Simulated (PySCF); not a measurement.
Gas-phase reaction: ZrCl₄.H₂O + ClO → ZrCl₂(OH)₂ + 3 Cl

Energies from PySCF, thermal terms from the rigid-rotor harmonic-oscillator model, ideal gas at 1 bar. † marks an energy on the PBE0/def2-TZVP geometry and frequencies; other levels use their own. Open shells (unrestricted): ClO (multiplicity 2), Cl (multiplicity 2); the rest are closed-shell singlets. Spin-orbit splitting is ignored; it lowers the true energy and changes the entropy of ClO, Cl. Zr: scalar-relativistic def2 core potential, no spin-orbit coupling. Adducts (ZrCl₄.H₂O) have no counterpoise correction, and HF, PBE, BLYP, B3LYP and PBE0 lack dispersion. ZrCl₄.H₂O, ZrCl₂(OH)₂: computed as isolated molecules; such fragments, hydroxides, amides, oligomers or adducts are transient or little studied in the gas.

```tsv
level	ΔH°(298 K), kJ
BLYP/def2-TZVP†	287
M06-2X/def2-TZVP†	311
PBE/def2-SVP	[?]
PBE/def2-TZVP†	[?]
PBE0/def2-QZVP†	[?]
PBE0/def2-SVP†	294
PBE0/def2-TZVP	[?]
LDA/def2-TZVP†	455
ωB97M-V/def2-TZVP†	315
```

### Question
What belongs in the gaps?

### Answer

- PBE/def2-SVP, ΔH°(298 K), kJ: 337
- PBE/def2-TZVP†, ΔH°(298 K), kJ: 350
- PBE0/def2-QZVP†, ΔH°(298 K), kJ: 315
- PBE0/def2-TZVP, ΔH°(298 K), kJ: 316
